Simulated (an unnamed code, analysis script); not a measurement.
## CrB2: E(M) from dE/dM

Runs at fixed total moment give both an energy and the field that holds the moment. Check by hand that one is the integral of the other for CrB2, and predict a withheld energy.

Calculated with the unnamed code; PBEsol, PAW set soft_1 (files made for PBE).

### Step 1. Set-up

It takes space group P6/mmm (No. 191, hexagonal). The conventional cell has a = 2.970 Å, b = 2.970 Å, c = 3.070 Å, α = 90.00°, β = 90.00°, γ = 120.00°. Nearest to Cr lie 12 B at 2.30 Å. B has 3 B at 1.71 Å and 6 Cr at 2.30 Å nearest. Farther neighbours are not listed.

### Step 2. One of the runs

Contents of input.yaml:

```yaml
crystal:
  lattice:
    - [2.97, 0.0, 0.0]
    - [-1.485, 2.5720954492, 0.0]
    - [0.0, 0.0, 3.07]
  atoms:
    - { symbol: Cr, position: [0.0, 0.0, 0.0], spin: 0.167 }
    - { symbol: B, position: [0.3333333333, 0.6666666667, 0.5] }
    - { symbol: B, position: [0.6666666667, 0.3333333333, 0.5] }
magnetization:
  spin_polarized: true
  initial_magnetization: 0.167
  spin_locking: { lock_magnetization: hard }
kpoints:
  mp_grid: { grid: [15, 15, 13] }
hamiltonian:
  xc: pbesol
  pseudopotentials: { kind: paw, paw: { folder: soft_1 }, xc_functional: pbe }
scf:
  occupations: { method: fermi_dirac, width: 0.05 }
  max_iter: 120
  convergence: { dr2_threshold: 1.0e-08 }
  lower_state_search: "off"
basis:
  ecutwfc: 420.0
```

Run with:

```console
$ dft run input.yaml --threads 1 --pin off --max-ram 2560MiB --backend cpu --events-out ev --progress --plain --runs-dir out
```

Numbers of over 12 decimals in the logs are rounded to 6 here.

What it wrote:

```text
Engine: dft, x86_64-unknown-linux-gnu
Pseudopotentials: kind: paw
Pseudopotential: Cr, paw, valence charge 14, recommended cutoff 420 eV (normal), soft_1/Cr.paw
Pseudopotential: B, paw, valence charge 3, recommended cutoff 420 eV (normal), soft_1/B.paw
Functional definition: PBEsol
  exchange = pbesol_x
  correlation = pbesol_c
Crystal: 3 atoms, lattice volume = 23.452 Å³
[...]
E_nonlocal   = 59.409637
  E_hartree    = 637.934726
  E_xc         = -181.950531
  E_vxc        = -226.246178  (∫ρ·V_xc dr)
  E_paw        = -1341.175665  (= ΣΔE_a)
  E_vpaw       = -275.074069  (= ΣTr[D̂ρ^β])
  E_aug_tail   = 0.000961  (compensation charges beyond the density's cutoff)
  E_ewald      = -1855.353730
  E_core_change = 0.189422  (= ΣΔE_core)
  E_smearing   = -0.021841  (= −TS)
  E_closure    = 0.000000  (closes the sum)
  Σ components = -3655.565593   (vs F -3655.565593, Δ=0.00e0)
[key lines of the parts left out:]
SCF converged after 12 iterations
Magnetization: 0.1670 μB (10.0835 up, 9.9165 down)
Free energy (F): -3655.565593 eV
Fermi energy:    16.534189 (↑ 16.485204, ↓ 16.583174) eV
```

Run time: 25 s. Hardware: 1 thread of Intel Xeon at 2.50GHz (Skylake/Cascade Lake), shared host; peak memory 0.37 GiB.

### Step 3. The table

The runs differ in the fixed total moment M alone. Energies count from a run without spin. The field is B = (E_F↑ − E_F↓)/2μB.

| M (μB a cell) | E (meV a cell) | B (T) |
| --- | --- | --- |
| 0.167 | -4.27 | -846 |
| 0.333 | -14.98 | -1308 |
| 0.5 | -28.06 | -1329 |
| 0.667 | -39.78 | -1078 |
| 0.833 | -48.29 | -641 |
| 1 | ? | -177 |
| 1.167 | -51.82 | 230 |
| 1.333 | -47.76 | 630 |
| 1.5 | -38.87 | 1255 |

Wanted: E at M = 1 μB.

### Step 4. The relation

Moving δN electrons from the down to the up channel costs (E_F↑ − E_F↓) δN and raises M by 2 μB δN, so dE/dM = (E_F↑ − E_F↓)/2μB = B, and one tesla is 0.05788 meV per μB. Between neighbours the trapezoid rule gives ΔE ≈ ½ (B₁ + B₂) ΔM × 0.05788:

| from M | to M | ΔE by the rule (meV) | ΔE of the runs (meV) |
| --- | --- | --- | --- |
| 0.167 | 0.333 | -10.35 | -10.71 |
| 0.333 | 0.5 | -12.75 | -13.08 |
| 0.5 | 0.667 | -11.64 | -11.72 |
| 0.667 | 0.833 | -8.26 | -8.51 |
| 0.833 | 1 | -3.95 | ? |
| 1 | 1.167 | 0.26 | ? |
| 1.167 | 1.333 | 4.13 | 4.06 |
| 1.333 | 1.5 | 9.11 | 8.89 |

So E(1) ≈ -48.29 + ½ × (-641 + -177) × 0.167 × 0.05788 = -52.24 meV.

### Step 5. Where the field vanishes

B changes sign from negative to positive between 1 and 1.167 μB, a minimum of E. Linear interpolation puts B = 0 at M = 1 + 177 × 0.167 / 407 = 1.07 μB.

### Step 6. What came out

| Property | Result |
| --- | --- |
| predicted energy | -52.2 meV |
| computed energy | -52.1 meV |
| moment at B = 0, by hand and by a free run | 1.07 and 1.07 μB |

The rule predicts -52.24 meV, and the run gave -52.08 meV; the trapezoid rule takes B as linear between the points. A free run settled at 1.07 μB, against 1.07 μB by hand. Only parallel starts were used; spin–orbit coupling and spin fluctuations are left out. Energies are free energies at a smearing of 0.05 eV, and with partly filled levels differences shift, at times strongly, as the smearing goes to zero. In doubt: the program's search for lower states was switched off, so a lower magnetic state than those reached may exist.

[Logs and program files are shortened in this print: banners, set-up blocks, solver, clock and traceback lines can be left out without a mark of their own.]

[Logs are printed without paths, hosts, clocks, repeated set-up lines and the standing remarks that a program may print on its own settings, such as how far it seeks lower states.]

[Hosts, paths, dates, database ids (printed as entryN), source tags and the programs' standing remarks are cut or masked in the printed files.]
